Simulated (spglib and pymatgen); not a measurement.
**NbCrGe in P-62m**

Space group P-62m (No. 189); a = b = 6.7698 Å, c = 3.3773 Å, α = β = 90.00°, γ = 120.00°

| atom | site | symmetry | x | y | z |
|---|---|---|---|---|---|
| Nb | 3g | m2m | 0.4042 | 0.4042 | 0.5000 |
| Cr | 3f | m2m | 0.0000 | 0.2563 | 0.0000 |
| Ge | 2c | -6.. | 0.3333 | 0.6667 | 0.0000 |
| Ge | 1b | -62m | 0.0000 | 0.0000 | 0.5000 |

Question: List all atoms of the conventional cell.

Answer: 9 atoms, in fractional coordinates:

```
atom       x       y       z
----  ------  ------  ------
Nb    0.0000  0.5958  0.5000
Nb    0.4042  0.4042  0.5000
Nb    0.5958  0.0000  0.5000
Cr    0.0000  0.2563  0.0000
Cr    0.2563  0.0000  0.0000
Cr    0.7437  0.7437  0.0000
Ge    0.3333  0.6667  0.0000
Ge    0.6667  0.3333  0.0000
Ge    0.0000  0.0000  0.5000
```

Structure: Materials Project mp-21440, relaxed with DFT. Analysis: spglib and pymatgen, 0.01 Å.
